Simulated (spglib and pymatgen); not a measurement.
# Cu3(PO4)2: one structure

```cif
data_Cu3O8P2
_chemical_formula_sum 'Cu3 P2 O8'
_space_group_name_H-M_alt 'P-1'
_space_group_IT_number 2
_space_group_name_Hall '-P 1'
_cell_length_a 4.84286
_cell_length_b 5.31643
_cell_length_c 6.17030
_cell_angle_alpha 72.567
_cell_angle_beta 87.144
_cell_angle_gamma 68.743
loop_
_atom_site_label
_atom_site_type_symbol
_atom_site_symmetry_multiplicity
_atom_site_Wyckoff_symbol
_atom_site_fract_x
_atom_site_fract_y
_atom_site_fract_z
_atom_site_occupancy
Cu1 Cu 2 i 0.27191 0.21692 0.31944 1
Cu2 Cu 1 a 0.00000 0.00000 0.00000 1
P1 P 2 i 0.35934 0.34829 0.77938 1
O1 O 2 i 0.37617 0.14413 0.63798 1
O2 O 2 i 0.22847 0.22639 0.00559 1
O3 O 2 i 0.33190 0.65694 0.16951 1
O4 O 2 i 0.15490 0.64570 0.65590 1
```

Q: Which lines does a powder of this crystal give with Cu Kα radiation (λ = 1.54184 Å)?

A: Simulated powder pattern, Cu Kα, λ = 1.54184 Å (kinematic, ideal powder, no thermal factors, no anomalous dispersion; the 30 strongest lines at most, above 1 %, up to 2θ = 90°):

| 2θ (°) | d (Å) | I/Imax (%) | hkl |
|---|---|---|---|
| 18.79 | 4.723 | 11 | (010) |
| 21.74 | 4.088 | 47 | (110) |
| 24.09 | 3.694 | 52 | (-1 0 1) |
| 27.58 | 3.234 | 19 | (0 -1 1) |
| 29.02 | 3.077 | 93 | (1 1 -1) |
| 30.44 | 2.937 | 11 | (002) |
| 30.60 | 2.922 | 100 | (012) |
| 32.08 | 2.790 | 90 | (1 -1 0) |
| 33.80 | 2.652 | 27 | (112) |
| 34.79 | 2.578 | 75 | (121) |
| 37.45 | 2.401 | 25 | (210) |
| 37.65 | 2.389 | 28 | (102) |
| 38.11 | 2.361 | 17 | (020) |
| 39.34 | 2.290 | 13 | (211) |
| 40.04 | 2.252 | 14 | (200) |
| 44.32 | 2.044 | 27 | (220) |
| 45.53 | 1.992 | 17 | (0 -2 1) |
| 46.37 | 1.958 | 26 | (003) |
| 49.34 | 1.847 | 13 | (-2 0 2) |
| 49.71 | 1.834 | 15 | (1 -2 0) |
| 50.65 | 1.802 | 21 | (-2 1 1) |
| 54.26 | 1.691 | 11 | (130) |
| 55.69 | 1.650 | 16 | (031) |
| 56.02 | 1.642 | 13 | (1 1 -3)+(0 -1 3) |
| 56.95 | 1.617 | 11 | (0 -2 2) |
| 63.76 | 1.460 | 11 | (124) |
| 63.79 | 1.459 | 11 | (1 -1 3)+(2 1 -3) |
| 64.18 | 1.451 | 18 | (3 2 -1) |
| 65.28 | 1.429 | 11 | (233) |
| 65.33 | 1.428 | 14 | (2 -1 2) |

The structure is the DFT-relaxed one (GGA, GGA+U or r2SCAN) of Materials Project entry mp-4093. Worked out with spglib and pymatgen to 0.01 Å.
